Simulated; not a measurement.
The Si1–H4 bond of H2I2Si (SMILES I[SiH2]I) is stretched (multiplicity 1, the rest rigid).
Geometry at rest (charge 0, multiplicity 1):
```xyz
5

Si    -0.01220    -1.17808     0.03944
I      2.02979     0.17319     0.01774
I     -2.02578     0.21357    -0.03069
H     -0.03489    -1.96182     1.28607
H     -0.00659    -2.04373    -1.15197
```

Correlated levels freeze the cores. Filled d and f shells under p-block atoms count as core.

Codes used: unnamed code (Gaussian basis) for Hartree–Fock, density functionals and correlated methods. Values without a source in brackets are computed. In def2 rows elements past Kr take small-core potentials, without spin–orbit coupling.

FIC-MRCISD+Q on CASSCF(2,2)/def2-TZVPP, total energies (hartree):

```tsv
R (Å)	CASSCF	MRCISD	weight c² of the reference
1.473	-883.524071	-883.890756	0.85842
2.577	-883.427203	-883.785615	0.85725
4.713	-883.392039	-883.747226	0.85755
```

Problem. Add the Davidson correction (E_MRCISD − E_CASSCF)(1 − c²)/c² and give the energies above the first point at the three levels.

Solution. 
Corrections (hartree): -0.060477, -0.059682, -0.059001. Above the first point (kcal/mol):
- R = 2.577 Å: CASSCF 60.8, MRCISD 66.0, with the correction 66.5
- R = 4.713 Å: CASSCF 82.9, MRCISD 90.1, with the correction 91.0

The program is an electronic-structure code.
